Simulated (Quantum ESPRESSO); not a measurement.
**Quantum ESPRESSO run on KBr (Fm-3m, 2 atoms in the cell): self-consistent single point**

Method: PBE, GBRV 1.5 ultrasoft (PBE) pseudopotentials (plane waves; Quantum ESPRESSO).

The input file:

```fortran
&control
    calculation = 'scf'
    outdir = './work'
    pseudo_dir = './'
    tprnfor = .true.
    tstress = .true.
/
&system
    ibrav = 2
    celldm(1) = 12.467744007
    nat = 2
    ntyp = 2
    ecutwfc = 40
    ecutrho = 200
    occupations = 'fixed'
    nbnd = 14
/
&electrons
    conv_thr = 1.0e-11
    mixing_beta = 0.5
/
ATOMIC_SPECIES
K     39.0983  k_pbe_v1.4.uspp.F.UPF
Br    79.9040  br_pbe_v1.4.uspp.F.UPF
ATOMIC_POSITIONS crystal
K     0.000000000    0.000000000    0.000000000
Br    0.500000000    0.500000000    0.500000000
K_POINTS automatic
9 9 9  0 0 0
```

Output, abridged:

```
     G-vector sticks info
     --------------------
     sticks:   dense  smooth     PW     G-vecs:    dense   smooth      PW
     Sum        1069     847    253                23169    16529    2733

     bravais-lattice index     =            2
     lattice parameter (alat)  =      12.4677  a.u.
     unit-cell volume          =     484.5110 (a.u.)^3
     number of atoms/cell      =            2
     number of atomic types    =            2
     number of electrons       =        16.00
     number of Kohn-Sham states=           14
     kinetic-energy cutoff     =      40.0000  Ry
     charge density cutoff     =     200.0000  Ry
     scf convergence threshold =      1.0E-11
     mixing beta               =       0.5000
     number of iterations used =            8  plain     mixing
     Exchange-correlation=  SLA  PW   PBX  PBC
                           (   1   4   3   4   0   0   0)

     crystal axes: (cart. coord. in units of alat)
               a(1) = (  -0.500000   0.000000   0.500000 )
               a(2) = (   0.000000   0.500000   0.500000 )
               a(3) = (  -0.500000   0.500000   0.000000 )

     reciprocal axes: (cart. coord. in units 2 pi/alat)
               b(1) = ( -1.000000 -1.000000  1.000000 )
               b(2) = (  1.000000  1.000000  1.000000 )
               b(3) = ( -1.000000  1.000000 -1.000000 )

     ./k_pbe_v1.4.uspp.F.UPF
     Pseudo is Ultrasoft + core correction, Zval =  9.0
     Using radial grid of  841 points,  6 beta functions with:
     Q(r) pseudized with  6 coefficients,  rinner =    1.500   1.500   1.500
                                                       1.500   1.500

     ./br_pbe_v1.4.uspp.F.UPF
     Pseudo is Ultrasoft + core correction, Zval =  7.0
     Using radial grid of  879 points,  6 beta functions with:
     Q(r) pseudized with  8 coefficients,  rinner =    1.100   1.100   1.100
                                                       1.100   1.100

     atomic species   valence    mass     pseudopotential
     K                 9.00    39.09830     K ( 1.00)
     Br                7.00    79.90400     Br( 1.00)

     48 Sym. Ops., with inversion, found

   Cartesian axes

     site n.     atom                  positions (alat units)
         1        K      tau(   1) = (   0.0000000   0.0000000   0.0000000  )
         2        Br     tau(   2) = (  -0.5000000   0.5000000   0.5000000  )

     number of k points=    35
                       cart. coord. in units 2pi/alat
        k(    1) = (   0.0000000   0.0000000   0.0000000), wk =   0.0027435
        k(    2) = (  -0.1111111   0.1111111  -0.1111111), wk =   0.0219479
        k(    3) = (  -0.2222222   0.2222222  -0.2222222), wk =   0.0219479
   [... 32 lines left out ...]

     Dense  grid:    23169 G-vectors     FFT dimensions: (  40,  40,  40)

     Smooth grid:    16529 G-vectors     FFT dimensions: (  36,  36,  36)

     Initial potential from superposition of free atoms

     starting charge      15.4966, renormalised to      16.0000

     Self-consistent Calculation

     iteration #  1     ecut=    40.00 Ry     beta= 0.50
     Davidson diagonalization with overlap
     ethr =  1.00E-02,  avg # of iterations =  9.5

     Threshold (ethr) on eigenvalues was too large:
     Diagonalizing with lowered threshold

     Davidson diagonalization with overlap
     ethr =  5.97E-04,  avg # of iterations =  2.4

     total energy              =    -104.07720502 Ry
     estimated scf accuracy    <       0.09111730 Ry

     iteration #  2     ecut=    40.00 Ry     beta= 0.50
     Davidson diagonalization with overlap
     ethr =  5.69E-04,  avg # of iterations =  4.7

     total energy              =    -104.09362025 Ry
     estimated scf accuracy    <       0.00469894 Ry

     iteration #  3     ecut=    40.00 Ry     beta= 0.50
     Davidson diagonalization with overlap
     c_bands:  1 eigenvalues not converged
     c_bands:  1 eigenvalues not converged
     ethr =  2.94E-05,  avg # of iterations = 10.5

     total energy              =    -104.09460649 Ry
     estimated scf accuracy    <       0.00077152 Ry

   [... 5 blocks of this kind left out ...]

     iteration #  9     ecut=    40.00 Ry     beta= 0.50
     Davidson diagonalization with overlap
     ethr =  4.12E-11,  avg # of iterations =  2.1

     total energy              =    -104.09469951 Ry
     estimated scf accuracy    <          4.6E-11 Ry

     iteration # 10     ecut=    40.00 Ry     beta= 0.50
     Davidson diagonalization with overlap
     ethr =  2.88E-13,  avg # of iterations =  9.4

     End of self-consistent calculation

          k = 0.0000 0.0000 0.0000 (  2085 PWs)   bands (ev):

   -26.6804 -11.1899 -10.1504 -10.1504 -10.1504   1.1042   1.1042   1.1042
     5.5413   8.7168   8.7168   8.7168   9.5413   9.5413

          k =-0.1111 0.1111-0.1111 (  2073 PWs)   bands (ev):

   -26.6797 -11.2146 -10.1509 -10.1509 -10.1169   0.9235   1.0622   1.0622
     5.8567   8.6305   8.8637   8.8637   9.7020   9.7020

   [... 33 blocks of this kind left out ...]

     highest occupied, lowest unoccupied level (ev):     1.1042    5.5413

!    total energy              =    -104.09469951 Ry
     estimated scf accuracy    <          3.7E-12 Ry

     The total energy is the sum of the following terms:
     one-electron contribution =     -29.42576307 Ry
     hartree contribution      =      19.43656027 Ry
     xc contribution           =     -35.28664279 Ry
     ewald contribution        =     -58.81885392 Ry

     convergence has been achieved in  10 iterations

     Forces acting on atoms (cartesian axes, Ry/au):

     atom    1 type  1   force =     0.00000000    0.00000000    0.00000000
     atom    2 type  2   force =     0.00000000    0.00000000    0.00000000

     Total force =     0.000000     Total SCF correction =     0.000000

          total   stress  (Ry/bohr**3)                   (kbar)     P=        1.59
   0.00001078   0.00000000   0.00000000            1.59        0.00        0.00
   0.00000000   0.00001078  -0.00000000            0.00        1.59       -0.00
   0.00000000  -0.00000000   0.00001078            0.00       -0.00        1.59

   JOB DONE.
```

The run converged in 10 iterations.

The starting cell comes from a database of computed structures (which also holds hypothetical and non-ambient phases and stackings), without a prior relaxation at this level. Its lattice was rescaled by a random factor within 2.5 % of one.
